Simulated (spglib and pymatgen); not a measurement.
Film: VPO4, Cmcm (No. 63), a = 5.2217 Å, b = 7.7909 Å, c = 6.3395 Å, α = β = γ = 90.00°.

Substrate: Pt, Fm-3m (No. 225), a = b = c = 3.9432 Å, α = β = γ = 90.00°; face (001).

Q: How well do low-index faces of VPO4 match Pt (001)? Give a small common cell within about 3 % in length and 1 % in angle.

A: One answer among several that fit: lattice matching after Zur and McGill, cells up to 250 Å², about 3 % in length and 1 % in angle, strain as put on the film; geometry alone, chemistry at the interface ignored.

| film face | film meshes | substrate meshes | area (Å²) | side 1 (Å) | side 2 (Å) | angle (°) | strain 1 (%) | strain 2 (%) |
|---|---|---|---|---|---|---|---|---|
| (100) | 4 | 25 | 194.4 | 6.23 | 31.17 | 90.0 | -1.7 | +0.0 |
| (010) | 6 | 25 | 194.4 | 6.23 | 31.17 | 90.0 | -1.7 | -0.5 |
| (001) | 3 | 8 | 62.2 | 7.89 | 8.82 | 63.4 | +1.2 | +0.8 |
| (110) | 4 | 15 | 116.6 | 6.23 | 18.70 | 90.0 | -1.7 | -0.3 |

Pt: Coordinates from mp-126 of the Materials Project (computed, not measured).

Structure: Materials Project mp-18835, relaxed with DFT. By spglib and pymatgen, symprec 0.01 Å.
